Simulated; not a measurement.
Input for the program: R-r2SCAN/def2-TZVPP on C3H6O2 (SMILES CCOC=O).

Input for the program:
```yaml
crystal:
  periodic: [false, false, false]
  atoms:
    - {symbol: C, position_ang: [-1.33583519, -0.08850125, -0.32724188]}
    - {symbol: C, position_ang: [-0.28379369, -0.04588780, 0.76122609]}
    - {symbol: O, position_ang: [0.94580128, -0.68410312, 0.32919457]}
    - {symbol: C, position_ang: [1.80207885, 0.06694435, -0.37029570]}
    - {symbol: O, position_ang: [1.65695065, 1.21940026, -0.67106993]}
    - {symbol: H, position_ang: [-2.27049952, 0.33071071, 0.05056582]}
    - {symbol: H, position_ang: [-1.52409782, -1.11528700, -0.64339590]}
    - {symbol: H, position_ang: [-1.02356819, 0.49717745, -1.19114218]}
    - {symbol: H, position_ang: [-0.58762032, -0.61823736, 1.63563895]}
    - {symbol: H, position_ang: [-0.05913988, 0.97781635, 1.05744137]}
    - {symbol: H, position_ang: [2.67972383, -0.54003259, -0.63092121]}
basis:
  gaussian:
    orbitals: def2-TZVPP
hamiltonian:
  xc: {name: r2SCAN}
scf: {lower_state_search: off}
```

The head of its log:

```
WARN dft: RAYON_NUM_THREADS=2 ignored (pool sized by the plan → 2); use --threads N
Functional definition: r2SCAN
these checks for a lower state are left out or cut short: stability, starts, cluster_reference, orbital_swaps, neighbouring_geometries, increment
integrals: 0.14 GiB planned
1196 factors; their error is unknown
mean field: 1.16 GiB planned
mean field evaluation 1: about -7292.3441 eV, gradient 7.0e1 eV
mean field evaluation 2: about -7279.9846 eV, gradient 1.0e2 eV
```

Task: Give the final energy of this run.

Result: -268.3479 hartree.
